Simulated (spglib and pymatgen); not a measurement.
```cif
data_B48Yb4
_chemical_formula_sum 'Yb4 B48'
_space_group_name_H-M_alt 'Fm-3m'
_space_group_IT_number 225
_space_group_name_Hall '-F 4 2 3'
_cell_length_a 7.50064
_cell_length_b 7.50064
_cell_length_c 7.50064
_cell_angle_alpha 90.000
_cell_angle_beta 90.000
_cell_angle_gamma 90.000
loop_
_atom_site_label
_atom_site_type_symbol
_atom_site_symmetry_multiplicity
_atom_site_Wyckoff_symbol
_atom_site_fract_x
_atom_site_fract_y
_atom_site_fract_z
_atom_site_occupancy
Yb1 Yb 4 a 0.00000 0.00000 0.00000 1
B1 B 48 i 0.16815 0.16815 0.50000 1
```

Question: List the strongest reflections for Co Kα radiation (λ = 1.79026 Å).

Answer: Simulated powder pattern, Co Kα, λ = 1.79026 Å (kinematic, ideal powder, no thermal factors, no anomalous dispersion; the 30 strongest lines at most, above 1 %, up to 2θ = 90°):

```tsv
2θ (°)	I/Imax (%)	hkl
23.86	97	(111)
27.62	74	(200)
39.45	45	(220)
46.63	100	(311)
48.84	30	(222)
57.03	11	(400)
62.69	34	(331)
64.51	25	(420)
71.56	29	(422)
76.65	17	(511)+(333)
84.92	6.2	(440)
89.83	34	(531)
```

Coordinates from mp-1103888 of the Materials Project (computed, not measured). By spglib and pymatgen, symprec 0.01 Å.
